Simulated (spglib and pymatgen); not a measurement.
HfZn16: orthorhombic, a = 7.6388 Å, b = 11.4088 Å, c = 11.5867 Å, α = 90.00°, β = 90.00°, γ = 90.00°.

Problem. Compute d for (-1 1 2) and (-2 0 3) and their interplanar angle.

Solution. d(-1 1 2) = 4.279 Å, d(-2 0 3) = 2.716 Å, angle between normals 23.4°; both lie in the zone [3 -1 2].

Problem. Give the spacings of the planes (223) and (1 3 -1) and the angle between them.

Solution. d(223) = 2.452 Å, d(1 3 -1) = 3.266 Å, angle between normals 62.3°; both lie in the zone [-11 5 4].

Problem. Compute d for (011) and (203) and their interplanar angle.

Solution. d(011) = 8.129 Å, d(203) = 2.716 Å, angle between normals 60.4°; both lie in the zone [3 2 -2].

The structure is the DFT-relaxed one (GGA, GGA+U or r2SCAN) of Materials Project entry mp-1016106. (spglib and pymatgen; tolerance 0.01 Å.)
